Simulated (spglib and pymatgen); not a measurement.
Ba₅Yb₈Zn₄O₂₁: one structure

A powder of Ba5Yb8Zn4O21 is tetragonal.

Simulated powder pattern, Fe Kα, λ = 1.93735 Å (kinematic, ideal powder, no thermal factors, no anomalous dispersion; the 18 strongest lines at most, above 1 %, up to 2θ = 90°):

| 2θ (°) | I/Imax (%) |
|---|---|
| 11.36 | 13 |
| 35.46 | 40 |
| 36.47 | 15 |
| 39.17 | 100 |
| 39.91 | 40 |
| 41.80 | 8.5 |
| 45.81 | 39 |
| 48.15 | 14 |
| 53.79 | 8.9 |
| 55.17 | 16 |
| 59.17 | 19 |
| 59.30 | 9.5 |
| 60.60 | 11 |
| 64.27 | 11 |
| 71.98 | 19 |
| 73.89 | 10 |
| 76.64 | 9.2 |
| 76.88 | 8.2 |

Task: What lattice and cell parameters give these lines?

Result: Centring I, a = b = 13.8452 Å, c = 5.6760 Å, α = β = γ = 90.00°. Lines: 11.36° (110), 35.46° (321)+(231), 36.47° (420)+(240), 39.17° (141)+(411), 39.91° (002), 41.80° (510)+(150), 45.81° (341)+(501), 48.15° (530)+(350), 53.79° (332), 55.17° (422)+(242), 59.17° (512)+(152), 59.30° (170)+(710), 60.60° (460)+(640), 64.27° (532)+(352), 71.98° (143)+(413), 73.89° (172)+(712), 76.64° (343)+(503), 76.88° (831)+(381). The structure behind the pattern has space group I4/m (No. 87); the lines alone need not fix it.

Structure: Materials Project mp-18204, relaxed with DFT. Worked out with spglib and pymatgen to 0.01 Å.
